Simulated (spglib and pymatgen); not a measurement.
## KAs$_{4}$H$_{3}$O$_{12}$ structure problem

Space group P1 (No. 1); a = 5.2487 Å, b = 7.1849 Å, c = 7.7959 Å, α = 63.34°, β = 79.22°, γ = 84.47°

| atom | site | symmetry | x | y | z |
|---|---|---|---|---|---|
| K | 1a | 1 | 0.0023 | 0.9951 | 0.0008 |
| H | 1a | 1 | 0.5078 | 0.6599 | 0.2836 |
| H | 1a | 1 | 0.4920 | 0.3389 | 0.7192 |
| H | 1a | 1 | 0.9708 | 0.4945 | 0.9820 |
| As | 1a | 1 | 0.4036 | 0.8798 | 0.4293 |
| As | 1a | 1 | 0.5946 | 0.1245 | 0.5690 |
| As | 1a | 1 | 0.8394 | 0.6855 | 0.6802 |
| As | 1a | 1 | 0.1540 | 0.3247 | 0.3105 |
| O | 1a | 1 | 0.1138 | 0.7100 | 0.5065 |
| O | 1a | 1 | 0.8894 | 0.2836 | 0.4995 |
| O | 1a | 1 | 0.5801 | 0.6302 | 0.6024 |
| O | 1a | 1 | 0.4183 | 0.3689 | 0.3954 |
| O | 1a | 1 | 0.5119 | 0.8140 | 0.2307 |
| O | 1a | 1 | 0.4858 | 0.1853 | 0.7706 |
| O | 1a | 1 | 0.8776 | 0.4624 | 0.8873 |
| O | 1a | 1 | 0.0983 | 0.5348 | 0.1081 |
| O | 1a | 1 | 0.3088 | 0.9616 | 0.6260 |
| O | 1a | 1 | 0.6967 | 0.0336 | 0.3775 |
| O | 1a | 1 | 0.7712 | 0.8878 | 0.7459 |
| O | 1a | 1 | 0.2289 | 0.1109 | 0.2576 |

Q: List the spots of the zero-order Laue zone for the beam along [101].

A: one of each Friedel pair, out to 0.76 1/Å (kinematic intensities, thin crystal, no double diffraction; above 0.5 % of the strongest):

```json
[
 {"hkl": "010", "g (1/Å)": "0.156", "d (Å)": "6.420", "I (%)": "14"},
 {"hkl": "1 0 -1", "g (1/Å)": "0.261", "d (Å)": "3.838", "I (%)": "100"},
 {"hkl": "1 -1 -1", "g (1/Å)": "0.270", "d (Å)": "3.700", "I (%)": "1.2"},
 {"hkl": "1 1 -1", "g (1/Å)": "0.334", "d (Å)": "2.998", "I (%)": "16"},
 {"hkl": "1 -2 -1", "g (1/Å)": "0.356", "d (Å)": "2.809", "I (%)": "15"},
 {"hkl": "030", "g (1/Å)": "0.467", "d (Å)": "2.140", "I (%)": "3.4"},
 {"hkl": "2 -1 -2", "g (1/Å)": "0.508", "d (Å)": "1.970", "I (%)": "0.9"},
 {"hkl": "2 0 -2", "g (1/Å)": "0.521", "d (Å)": "1.919", "I (%)": "12"},
 {"hkl": "2 -2 -2", "g (1/Å)": "0.541", "d (Å)": "1.850", "I (%)": "21"},
 {"hkl": "2 1 -2", "g (1/Å)": "0.578", "d (Å)": "1.730", "I (%)": "9.1"},
 {"hkl": "1 3 -1", "g (1/Å)": "0.586", "d (Å)": "1.706", "I (%)": "1.9"},
 {"hkl": "1 -4 -1", "g (1/Å)": "0.616", "d (Å)": "1.623", "I (%)": "8.6"},
 {"hkl": "040", "g (1/Å)": "0.623", "d (Å)": "1.605", "I (%)": "2.8"},
 {"hkl": "2 -4 -2", "g (1/Å)": "0.712", "d (Å)": "1.405", "I (%)": "19"},
 {"hkl": "1 4 -1", "g (1/Å)": "0.730", "d (Å)": "1.370", "I (%)": "5.3"},
 {"hkl": "3 -1 -3", "g (1/Å)": "0.760", "d (Å)": "1.315", "I (%)": "13"}
]
```

The structure is the DFT-relaxed one (GGA, GGA+U or r2SCAN) of Materials Project entry mp-1223531. (spglib and pymatgen; tolerance 0.01 Å.)
